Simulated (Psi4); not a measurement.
C3H12AlN, triplet, geometry from GFN2-xTB (such geometries of metal compounds can be far from the true shape) (a higher spin typed on purpose: for a closed-shell molecule this is an excited state). Base run: Psi4 with PBE0/6-31G.

Geometry (Å):
```xyz
17

Al    -0.0366     0.3992     0.5879
C     -0.1749     1.8339    -0.9810
H     -0.3040     1.4979    -2.0129
H      0.7334     2.4406    -0.9288
H     -1.0141     2.4844    -0.7310
C      0.1978    -1.5742     1.3561
H      1.1757    -1.6038     1.8447
H      0.1256    -2.4306     0.6812
H     -0.5572    -1.6939     2.1344
C     -1.8611    -0.4009    -0.2878
H     -2.4906     0.4414    -0.5409
H     -2.3305    -1.0222     0.4628
H     -1.6262    -0.9823    -1.1730
N      1.7078    -0.3082    -0.7218
H      2.3641    -0.9078    -0.2352
H      2.2158     0.4483    -1.1652
H      1.2592    -0.8568    -1.4502
```
Charge 0, spin multiplicity 3.
Orbitals are unrestricted.
All else is at Psi4's defaults (density fitting, Cartesian functions).
Base energy -418.20457 Eh.

Variants of this job, named by their change:

| change | ΔE vs base (µEh) | SCF cycles | grid points | basis functions |
|---|---|---|---|---|
| base | 0.0 | 9 | 362781 | 73 |
| dft_radial_scheme = multiexp | -9.8 | 9 | 381267 | 73 |
| damping_percentage = 50 | 15.1 | 68 | 362781 | 73 |
| puream = true | -28.8 | 9 | 362781 | 73 |
| guess = modhuckel | 0.0 | 10 | 362781 | 73 |
| dft_spherical_points = 194 | 67.8 | 9 | 233073 | 73 |
| e_convergence = 1e-8 | 0.0 | 10 | 362781 | 73 |
| puream = false | 0.0 | 9 | 362781 | 73 |
| cholesky_tolerance = 1e-6 (with scf_type cd) | 15.3 | 9 | 362781 | 73 |
| e_convergence = 1e-4 | 0.0 | 9 | 362781 | 73 |
| dft_basis_tolerance = 1e-8 | 0.0 | 9 | 361734 | 73 |
| scf_initial_accelerator = ediis | 0.0 | 9 | 362781 | 73 |
| scf_initial_accelerator = none | 0.0 | 9 | 362781 | 73 |

Open shells are given as the SCF converged; they aren't shown to be the lowest states, and a large step between rows can be another state.
